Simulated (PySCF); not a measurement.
AlCl₂, SMILES [Cl][Al+][Cl], charge +1. Heavy atoms are numbered as in [Al+:1]([Cl:2])[Cl:3].

Coordinates come from a ωB97X-D3(BJ)/def2-TZVP optimisation. The spin state was assumed, not searched. The isomer is the one that the SMILES or the coordinates give; other isomers of the formula were not compared.

Level of theory: PBE/def2-TZVPD run with PySCF.

ESP charges are fitted to the potential on shells at 1.4 to 2.0 van der Waals radii. Atomic charges (e), one atom of each kind:

| atom | ESP fit | meta-Löwdin | IAO |
|---|---|---|---|
| Al1 | (withheld) | 1.13 | 1.23 |
| Cl2 | (withheld) | -0.06 | -0.12 |

Task: Fill in the missing entries. (Estimate from the structure and the level; the computed values follow.)

Result: 
- Al1, ESP fit: 0.79
- Cl2, ESP fit: 0.11
